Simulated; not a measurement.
# Nb2NO2 MXene monolayer in a perpendicular field, part 2 of 2

What dipole does a perpendicular field induce in the Nb2NO2 MXene monolayer? A positive field points along +c.

Plane-wave DFT, PBE-D3(BJ), built-in PAW.

So far. Step 2 (Relaxing the slab): The lattice constant a goes from 3.079 to 3.112 Å.

## 3. Atoms held, field 0

A sawtooth potential applies the field, turning back in the middle of the vacuum. With the dipole correction the typed value is the field outside the slab. The induced dipole is small, so the SCF threshold is tight.

The cell differs from the one that the last finished run ended in (c 40.598 → 22.563 Å).

The input, input.yaml:

```yaml
crystal:
  lattice:
    - [3.1119232689, 0.0, 0.0]
    - [-1.5559616344, 2.6950046055, 0.0]
    - [0.0, 0.0, 22.563334912]
  atoms:
    - { symbol: O, position: [0.3333333333, 0.6666666667, 0.3988772065] }
    - { symbol: Nb, position: [0.6666666667, 0.3333333333, 0.4467068501] }
    - { symbol: "N", position: [0.0, 0.0, 0.5] }
    - { symbol: Nb, position: [0.3333333333, 0.6666666667, 0.5532931499] }
    - { symbol: O, position: [0.6666666667, 0.3333333333, 0.6011227935] }
kpoints:
  mp_grid: { grid: [18, 18, 1] }
  band_path:
    path: [[0, 0, 0], [0.5, 0, 0], [0.33333333, 0.33333333, 0], [0, 0, 0]]
    npoints: 16
hamiltonian:
  xc: pbe
  dispersion: d3bj
scf:
  occupations: { method: fermi_dirac, width: 0.02585 }
  convergence: { dr2_threshold: 1.0e-10 }
efield:
  axis: 3
  dipole_correction: true
  ramp_position: 0.97
  ramp_width: 0.06
  amplitude: 0
output:
  dos: { projected: true, e_range: [-6, 5] }
  write_potential: true
  write_density: true
  volumetric_format: npy
  elf: true
```

Command:

```console
dft run input.yaml --threads 2 --pin off --max-ram 3072MiB --backend cpu --events-out ev --progress --plain --runs-dir out
```

Numbers of over 12 decimals in the logs are rounded to 6 here.

Log:

```text
[...]
Crystal: 5 atoms, lattice volume = 189.231 Å³
Basis set: ecut = 420 eV, 3675 PW (Γ)
Bands: 27, of which v1, the nominal top of the filled ones, is band 22 counted from 1 (21 counted from 0)
Symmetry: 6 space group operations
k-points: 37 of 324 (time reversal used)
[...]
SCF iter   1: F=—  HF=-10628.917863 eV  |F-HF|=—  |Δ(HF+E_count)|=         —  Δρ=4.29e-3  dr2=2.98e-2  ethr=1.77e-3  p=0.000 e·Å  D=1.13e-13 V/Å  ΔV_dip=-0.00 eV  dr2_dipole=1.91e-9  V_vac-E_F(+/−)=5.47/5.47 eV  ⟨swp⟩=10.7  Hψ=6242  notcnv=0
efield: sawtooth ramp at fractional position 0.9700 (set: `efield.ramp_position`, or a place that a band, a saddle search or an elastic batch's reference lends), width 0.0600; the density the first Hamiltonian is built on has a dipole p = 0.000 e·Å; the dipole correction subtracts the counter field D = 1.13e-13 V/Å, which shifts the + side's vacuum level by -0.00 eV against the − side's; the planar-averaged density in the ramp window peaks in size at 6.2e-6 e/Å³
[...]
SCF iter   2: F=—  HF=-10628.916910 eV  |F-HF|=—  |Δ(HF+E_count)|=   9.53e-4  Δρ=2.33e-3  dr2=7.84e-3  ethr=6.92e-5  p=0.000 e·Å  D=1.94e-5 V/Å  ΔV_dip=-0.00 eV  dr2_dipole=1.76e-9  V_vac-E_F(+/−)=5.61/5.61 eV  ⟨swp⟩=3.8  Hψ=2774  notcnv=0  defer=24
[...]
SCF iter   8: F=-10628.915335 eV  HF=-10628.915335 eV  |F-HF|=1.69e-10  |Δ(HF+E_count)|=   2.53e-9  Δρ=1.58e-7  dr2=2.44e-11  ethr=1.00e-12  p=-0.000 e·Å  D=-7.54e-9 V/Å  ΔV_dip=0.00 eV  dr2_dipole=7.73e-17  V_vac-E_F(+/−)=5.66/5.66 eV  ⟨swp⟩=9.0  Hψ=4016  notcnv=0
SCF 1 converged in 8 iterations: F = -10628.915335 eV  dr2 = 2.44e-11
[...]
NSCF: frozen V_eff on 49 k-points
efield: sawtooth ramp at fractional position 0.9700 (kept from the solve that this one continues, or follows in the run), width 0.0600; the density the first Hamiltonian is built on has a dipole p = -0.000 e·Å; the dipole correction subtracts the counter field D = -7.54e-9 V/Å, which shifts the + side's vacuum level by +0.00 eV against the − side's; the planar-averaged density in the ramp window peaks in size at 1.7e-6 e/Å³
WARN: The output density's exchange-correlation potential varies sharply where the density is thin. Do not read a vacuum level from v_tot or v_xc, or from such a field of the output density. On a cell that repeats whose density bears no net charge and no dipole along the vacuum's axis use v_es (v_loc + v_h of the components); under efield.dipole_correction with no amplitude use v_es + v_field, which holds any externa [...]
SCF converged after 8 iterations
Free energy (F): -10628.915335 eV
[...]
Internal energy: -10628.910642 eV  (E = F + TS)
E sigma→0 (E₀):  -10628.912988 eV
Entropy (-TS):   -0.004693 eV (-0.939 meV/atom)
Fermi energy:    0.654709 eV
Dipole field:    D = -0.000000 V/Å  (p = -0.000000 e·Å, saw-weighted, corrected)
Work function:   Φ+ = 5.6608 eV   Φ− = 5.6608 eV
Levels:          The Fermi level and band energies are counted from a zero that moves with the ramp; work functions are not
[...]
--- Band table (eV; the first three rows and the last of 37) ---
  k-point 0: bands = [... 18 lower, -2.7288, -2.7288, -0.5738, -0.5738, 0.4476, 1.6370, 1.6370, 2.6403, ... 1 higher]
  k-point 1: bands = [... 18 lower, -2.8473, -2.8365, -0.5135, -0.4283, 0.3984, 1.6650, 1.7213, 2.6460, ... 1 higher]
  k-point 2: bands = [... 18 lower, -3.1066, -2.6753, -0.5286, -0.0926, 0.4381, 1.7692, 1.8877, 2.6603, ... 1 higher]
  k-point 36: bands = [... 18 lower, -3.6876, -3.6876, 0.6552, 0.7741, 0.7741, 2.7770, 2.7770, 2.8082, ... 1 higher]
```

Wall time 4.5 s (2 threads of AMD EPYC 9R45, shared host); peak memory 0.59 GiB.

This step gave:

```yaml
energy_at_zero_smearing: -10628.9130 eV
work_function_upper_face: 5.661 eV
dipole_along_the_normal: -2.06e-8 e·Å
```

Running mean over a fixed 2.7 Å (it still follows the layers) of the planar mean; the ramp of the sawtooth is left out. The electron's electrostatic potential energy less the Fermi level by z:

z (Å), electron's electrostatic potential energy less the Fermi level (eV) and a bar from the least value:
```
      3.0        5.7 ##############################
      3.5        5.7 ##############################
      4.0        5.7 ##############################
      4.5        5.7 ##############################
      5.0        5.7 ##############################
      5.5        5.7 ##############################
      6.0        5.7 ##############################
      6.5        5.6 ##############################
      7.0        5.4 ##############################
      7.5        4.2 ############################
      8.0        1.5 ########################
      8.5       -2.5 ##################
      9.0       -7.5 ###########
      9.5      -11.2 ######
     10.0      -13.6 ##
     10.5      -14.5 #
     11.0      -15.3 
     11.5      -15.4 
     12.0      -14.6 #
     12.5      -13.8 ##
     13.0      -11.6 #####
     13.5       -8.1 ##########
     14.0       -3.1 #################
     14.5        1.0 #######################
     15.0        3.9 ###########################
     15.5        5.4 ##############################
     16.0        5.6 ##############################
     16.5        5.7 ##############################
     17.0        5.7 ##############################
     17.5        5.7 ##############################
     18.0        5.7 ##############################
     18.5        5.7 ##############################
     19.0        5.7 ##############################
     19.5        5.7 ##############################
```

The density of states has structure finer than the step of the table below, so its rows give means over 0.2 eV, whole bins alone (the curve runs from -6 to 1.99 eV). Peaks (eV: height): -5.94: 9.42, -4.90: 7.91, -4.59: 15.4, -3.71: 12.1, 0.92: 7.27, 1.39: 8.54, 1.66: 8.65.

The density of states by energy, zero at the Fermi level; means over each step:

energy (eV), density of states (states/eV a cell) and a bar:
```
     -5.8        3.1 ###########
     -5.6        2.3 ########
     -5.4        3.1 ###########
     -5.2        1.8 ######
     -5.0        4.4 ################
     -4.8        5.8 #####################
     -4.6        8.3 ##############################
     -4.4        4.6 #################
     -4.2        4.0 ##############
     -4.0        2.8 ##########
     -3.8        5.3 ###################
     -3.6        1.7 ######
     -3.4        1.6 ######
     -3.2        0.4 ##
     -3.0        0.0 
     -2.8        0.0 
     -2.6        0.0 
     -2.4        0.0 
     -2.2        0.0 
     -2.0        0.2 #
     -1.8        1.5 #####
     -1.6        1.6 ######
     -1.4        1.8 ######
     -1.2        2.7 ##########
     -1.0        1.4 #####
     -0.8        1.2 ####
     -0.6        1.0 ###
     -0.4        1.2 ####
     -0.2        1.9 #######
      0.0        1.7 ######
      0.2        1.9 #######
      0.4        1.4 #####
      0.6        1.6 ######
      0.8        2.0 #######
      1.0        3.1 ###########
      1.2        4.7 #################
      1.4        5.8 #####################
      1.6        4.7 #################
      1.8        2.4 #########
```

Projected DOS per atom over height of the atomic layer and energy from the Fermi level. Layers: O Nb N Nb O from below.

Values in states/eV, 22 rows by 5 columns, each cell a mean:
```
0.16 1.24 0.46 1.24 0.16
0.22 2.01 0.38 2.01 0.22
0.13 1.58 0.24 1.58 0.13
0.07 0.81 0.16 0.81 0.07
0.08 0.56 0.14 0.56 0.08
0.14 0.62 0.17 0.62 0.14
0.15 0.47 0.11 0.47 0.15
0.10 0.36 0.07 0.36 0.10
0.20 0.75 0.10 0.75 0.20
0.27 0.53 0.08 0.53 0.27
0.24 0.30 0.03 0.30 0.24
0.00 0.00 0.00 0.00 0.00
0.00 0.00 0.00 0.00 0.00
0.00 0.00 0.00 0.00 0.00
0.32 0.02 0.26 0.02 0.32
1.14 0.12 0.75 0.12 1.14
1.04 0.16 0.56 0.16 1.04
1.74 0.42 0.59 0.42 1.74
2.78 0.68 0.32 0.68 2.78
1.06 0.38 0.09 0.38 1.06
0.91 0.42 0.13 0.42 0.91
1.26 0.81 0.25 0.81 1.26
```
Columns: height of the atomic layer (Å) from 9 to 13.6 (not evenly spaced); rows upwards: energy from the Fermi level (eV) from -5.96 to 1.96.

Electronic bands along the path, in eV, zero at the Fermi level:

| point | band 18 | band 19 | band 20 | band 21 | band 22 | band 23 | band 24 | band 25 |
| --- | --- | --- | --- | --- | --- | --- | --- | --- |
| Γ | -3.60 | -3.38 | -3.38 | -1.23 | -1.23 | -0.21 | 0.98 | 0.98 |
| halfway | -4.44 | -4.20 | -3.65 | -1.61 | 0.18 | 0.53 | 1.37 | 1.82 |
| M | -4.83 | -3.94 | -3.72 | -1.93 | 0.91 | 1.51 | 1.73 | 2.34 |
| halfway | -4.58 | -4.49 | -3.76 | -1.22 | 0.83 | 0.94 | 1.62 | 2.27 |
| K | -4.59 | -4.34 | -4.34 | 0.00 | 0.12 | 0.12 | 2.12 | 2.12 |
| halfway | -4.78 | -4.26 | -3.70 | -1.09 | -0.49 | 1.31 | 1.54 | 1.58 |
| Γ | -3.60 | -3.38 | -3.38 | -1.23 | -1.23 | -0.21 | 0.98 | 0.98 |

Electrostatic potential energy in the ca plane at fractional y = 0.333, with atoms of Nb and O within 0.2 Å of it. With pseudopotentials it is smooth inside the atoms' cores, unlike the true potential.

Values in eV, 5 rows by 16 columns, each cell a mean:
```
  6   6   6   6   6   5  -6 -40 -14  -3  -9  -7   6   6   6   6
  6   6   6   6   6   5 -15 -49 -25   0 -22 -28   6   6   6   6
  6   6   6   6   6   5  -7 -40 -14  -3 -10  -8   6   6   6   6
  6   6   6   6   6   6   1  -6  -3 -11 -11   3   6   6   6   6
  6   6   6   6   6   6   1  -5  -3 -11 -11   3   6   6   6   6
```
Columns run along c (16.0 Å, from fractional 0.12 to 0.83 of the cell; values clipped at the 3rd and 97th percentile), rows up along a (3.1 Å). Atoms in or near the plane, at fractional coordinates: Nb at (0.45, 0.67), O at (0.60, 0.67).

Valence density in the ca plane at fractional y = 0.333, with atoms of Nb and O within 0.2 Å of it. It is the smooth field of the valence electrons, not physical close to the nuclei.

Values in e/Å³, 5 rows by 16 columns, each cell a mean:
```
0.0 0.0 0.0 0.0 0.0 0.0 0.4 2.6 0.8 0.3 1.0 1.2 0.0 0.0 0.0 0.0
0.0 0.0 0.0 0.0 0.0 0.0 0.7 4.8 1.5 0.2 2.6 3.7 0.1 0.0 0.0 0.0
0.0 0.0 0.0 0.0 0.0 0.0 0.4 2.7 0.8 0.3 1.0 1.2 0.0 0.0 0.0 0.0
0.0 0.0 0.0 0.0 0.0 0.1 0.4 0.4 0.5 0.6 0.5 0.1 0.0 0.0 0.0 0.0
0.0 0.0 0.0 0.0 0.0 0.1 0.4 0.3 0.5 0.6 0.5 0.1 0.0 0.0 0.0 0.0
```
Columns run along c (16.0 Å, from fractional 0.12 to 0.83 of the cell), rows up along a (3.1 Å). Atoms in or near the plane, at fractional coordinates: Nb at (0.45, 0.67), O at (0.60, 0.67).

ELF in the ca plane at fractional y = 0.333, with atoms of Nb and O within 0.2 Å of it. It is the smooth field of the valence electrons, not physical close to the nuclei.

Ten even steps from '0' (0.00) to '9' (0.84), each cell a mean:
```
00000000000000012224763232113788741000000000
00000000000000000148787322137889963100000000
00000000000000000168348422148748973100000000
00000000000000000148887322127989963100000000
00000000000000012323653232113688631000000000
00000000000000135652113553232122100000000000
00000000000000246764225763244100000000000000
00000000000000135642112553222233210000000000
```
Columns run along c (16.0 Å, from fractional 0.12 to 0.83 of the cell), rows up along a (3.1 Å). Atoms in or near the plane, at fractional coordinates: Nb at (0.45, 0.67), O at (0.60, 0.67).

The work function of the upper face is 5.66 eV.

## 4. Atoms held, field 0.1 V/Å

Changes to input.yaml since step 3:

```diff
@@ -27,5 +27,4 @@
   ramp_width: 0.06
-  amplitude: 0
+  amplitude: 0.1
 output:
-  dos: { projected: true, e_range: [-6, 5] }
   write_potential: true
@@ -33,2 +32 @@
   volumetric_format: npy
-  elf: true
```

Log:

```text
[...]
Crystal: 5 atoms, lattice volume = 189.231 Å³
Basis set: ecut = 420 eV, 3675 PW (Γ)
Bands: 27, of which v1, the nominal top of the filled ones, is band 22 counted from 1 (21 counted from 0)
Symmetry: 6 space group operations
k-points: 37 of 324 (time reversal used)
[...]
k-point 0: bands = [... 18 lower, -2.7290, -2.7290, -0.5740, -0.5740, 0.4474, 1.6368, 1.6368, 2.6400, ... 1 higher]
  k-point 1: bands = [... 18 lower, -2.8475, -2.8366, -0.5137, -0.4286, 0.3981, 1.6648, 1.7211, 2.6458, ... 1 higher]
  k-point 2: bands = [... 18 lower, -3.1068, -2.6755, -0.5288, -0.0928, 0.4378, 1.7690, 1.8874, 2.6601, ... 1 higher]
  k-point 36: bands = [... 18 lower, -3.6927, -3.6817, 0.6550, 0.7735, 0.7743, 2.7760, 2.7776, 2.8079, ... 1 higher]
[key lines of the parts left out:]
SCF converged after 12 iterations
Free energy (F): -10628.916625 eV
Fermi energy:    0.654479 eV
Dipole field:    D = 0.024661 V/Å  (p = 0.025789 e·Å, saw-weighted, corrected)
```

The job ended after 5.1 s (2 threads; peak memory 0.57 GiB; 10 s of CPU time).

The dipole is 0.0258 e·Å.

## 5. Single point, field -0.1 V/Å

Changes to input.yaml since step 4:

```diff
@@ -27,3 +27,3 @@
   ramp_width: 0.06
-  amplitude: 0.1
+  amplitude: -0.1
 output:
```

Log:

```text
[...]
Crystal: 5 atoms, lattice volume = 189.231 Å³
Basis set: ecut = 420 eV, 3675 PW (Γ)
Bands: 27, of which v1, the nominal top of the filled ones, is band 22 counted from 1 (21 counted from 0)
Symmetry: 6 space group operations
k-points: 37 of 324 (time reversal used)
[...]
k-point 0: bands = [... 18 lower, -2.7290, -2.7290, -0.5740, -0.5740, 0.4474, 1.6368, 1.6368, 2.6400, ... 1 higher]
  k-point 1: bands = [... 18 lower, -2.8475, -2.8366, -0.5137, -0.4286, 0.3981, 1.6648, 1.7211, 2.6458, ... 1 higher]
  k-point 2: bands = [... 18 lower, -3.1068, -2.6755, -0.5288, -0.0928, 0.4378, 1.7690, 1.8874, 2.6601, ... 1 higher]
  k-point 36: bands = [... 18 lower, -3.6927, -3.6817, 0.6550, 0.7735, 0.7743, 2.7760, 2.7776, 2.8079, ... 1 higher]
[key lines of the parts left out:]
SCF converged after 12 iterations
Free energy (F): -10628.916625 eV
Fermi energy:    0.654479 eV
Dipole field:    D = -0.024660 V/Å  (p = -0.025789 e·Å, saw-weighted, corrected)
```

Run time: 5.1 s. Hardware: 2 threads; peak memory 0.57 GiB.

The dipole is -0.0258 e·Å.

## 6. Response, atoms held

This step: plane-wave DFT, PBE-D3(BJ), built-in PAW; response to a field along the normal, atoms held.

The dipoles give the slope, and the difference of two potentials shows where the field is screened.

This step gave:

```yaml
equivalent_conductor_thickness_p_eps_0ae: 5.564 Å
distance_between_the_outer_atoms: 4.563 Å
```

Table of dipole of the cell by applied field:

| applied field (V/Å) | dipole of the cell (e·Å) |
| --- | --- |
| -0.1000 | -0.0258 |
| 0.0000 | 0 |
| 0.1000 | 0.0258 |

Local field over the applied field, running mean. From the potentials at -0.1 and 0.1 V/Å; running mean over 2.5 Å. Table of local field over applied field by z:

| z (Å) | local field over applied field |
| --- | --- |
| 4.5 | 1.000 |
| 5.0 | 0.999 |
| 5.5 | 0.998 |
| 6.0 | 0.993 |
| 6.5 | 0.976 |
| 7.0 | 0.926 |
| 7.5 | 0.819 |
| 8.0 | 0.669 |
| 8.5 | 0.493 |
| 9.0 | 0.320 |
| 9.5 | 0.176 |
| 10.0 | 0.0811 |
| 10.5 | 0.0314 |
| 11.0 | 0.0172 |
| 11.5 | 0.0166 |
| 12.0 | 0.0278 |
| 12.5 | 0.0729 |
| 13.0 | 0.160 |
| 13.5 | 0.300 |
| 14.0 | 0.470 |
| 14.5 | 0.647 |
| 15.0 | 0.802 |
| 15.5 | 0.916 |
| 16.0 | 0.972 |
| 16.5 | 0.992 |
| 17.0 | 0.998 |
| 17.5 | 0.999 |
| 18.0 | 1.000 |

Electrons, planar mean, per unit field. The induced electron density by z:

| z (Å) | induced electron density (e/Å³ per V/Å) |
| --- | --- |
| 4.09 | 1.6e-7 |
| 4.51 | 5.8e-7 |
| 4.94 | 1.7e-6 |
| 5.22 | 3.4e-6 |
| 5.64 | 1.1e-5 |
| 6.06 | 3.1e-5 |
| 6.49 | 9.3e-5 |
| 6.77 | 1.9e-4 |
| 7.19 | 5.1e-4 |
| 7.62 | 0.00130 |
| 8.04 | 0.00279 |
| 8.32 | 0.00368 |
| 8.74 | 0.00228 |
| 9.17 | 0.00213 |
| 9.59 | 4.0e-4 |
| 9.87 | 1.6e-4 |
| 10.29 | 2.4e-4 |
| 10.72 | 5.1e-4 |
| 11.14 | 1.4e-4 |
| 11.42 | -1.4e-4 |
| 11.85 | -5.1e-4 |
| 12.27 | -2.4e-4 |
| 12.69 | -1.6e-4 |
| 12.97 | -4.0e-4 |
| 13.40 | -0.00213 |
| 13.82 | -0.00228 |
| 14.24 | -0.00368 |
| 14.53 | -0.00279 |
| 14.95 | -0.00130 |
| 15.37 | -5.1e-4 |
| 15.79 | -1.9e-4 |
| 16.08 | -9.3e-5 |
| 16.50 | -3.1e-5 |
| 16.92 | -1.1e-5 |
| 17.35 | -3.4e-6 |
| 17.63 | -1.7e-6 |
| 18.05 | -5.8e-7 |
| 18.47 | -1.6e-7 |

By hand: between -0.1 and 0.1 V/Å the dipole changes by 0.05158 e·Å, a slope of 0.2579 e·Å²/V. A perfect conductor of thickness t has p = ε₀AEt, so t = 180.95 × 0.2579 / 8.387 = 5.56 Å (e/ε₀ = 180.95 V·Å, A in Å²).

The induced dipole is that of a conductor 5.56 Å thick.

## 7. Outcome

```
gap without field                          : none
work function, upper face                  : 5.66 eV
equivalent conductor thickness, atoms held : 5.56 Å
```

What this shows: The induced dipole equals that of a perfect conductor 5.56 Å thick, while the outer atoms lie 4.56 Å apart. There is no gap over 0.03 eV, with or without the field. The first relaxation ran with spin and lost its moment, and the later runs have none; other magnetic states were not tried. Spin-orbit coupling is left out. The MXene's terminations sit over the metal atoms of its far layer; the site over carbon or nitrogen, which some compounds prefer, was not run.

[Logs are printed without paths, hosts, clocks, repeated set-up lines and the standing remarks that a program may print on its own settings, such as how far it seeks lower states.]

[Hosts, paths, dates, database ids (printed as entryN), source tags and the programs' standing remarks are cut or masked in the printed files.]

[Maps of the electrostatic potential energy from the program leave out the sawtooth potential of an applied field or a dipole correction, so their vacuum need not be flat; planar profiles and work functions include it.]

[The density of states shown here was stored with 400 of the rows of the run's finer table, so its peaks can read low, often by over a quarter, or be missed, and its means over a window can be off by a tenth or more.]
